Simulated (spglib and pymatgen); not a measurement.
Space group P-3m1 (No. 164); a = b = 5.6838 Å, c = 7.2596 Å, α = β = 90.00°, γ = 120.00°

| atom | site | symmetry | x | y | z |
|---|---|---|---|---|---|
| K | 2d | 3m. | 0.6667 | 0.3333 | 0.3357 |
| Na | 1b | -3m. | 0.0000 | 0.0000 | 0.5000 |
| Na | 1a | -3m. | 0.0000 | 0.0000 | 0.0000 |
| S | 2d | 3m. | 0.3333 | 0.6667 | 0.2155 |
| O | 6i | .m. | 0.1901 | 0.3802 | 0.2886 |
| O | 2d | 3m. | 0.3333 | 0.6667 | 0.0138 |

In the conventional cell, repeated periodically, the S atom at (0.3333, 0.6667, 0.2155) of the first cell is removed; no atom relaxes.

Question: Which space group has the crystal after this change?

Answer: Trigonal, point group 3m (order 6, from 12), Pearson symbol hP13. (No energy is implied.) Sites in one of the equivalent settings:

Space group P3m1 (No. 156); a = 5.684 Å, b = 5.684 Å, c = 7.260 Å, α = 90.00°, β = 90.00°, γ = 120.00°

```tsv
atom	site	symmetry	x	y	z
K	1b	3m.	0.3333	0.6667	0.6643
K	1c	3m.	0.6667	0.3333	0.3357
Na	1a	3m.	0.0000	0.0000	0.5000
Na	1a	3m.	0.0000	0.0000	0.0000
S	1c	3m.	0.6667	0.3333	0.7845
O	3d	.m.	0.3802	0.1901	0.7114
O	3d	.m.	0.1901	0.3802	0.2886
O	1c	3m.	0.6667	0.3333	0.9862
O	1b	3m.	0.3333	0.6667	0.0138
```

Structure: Materials Project mp-555552, relaxed with DFT. (spglib and pymatgen; tolerance 0.01 Å.)
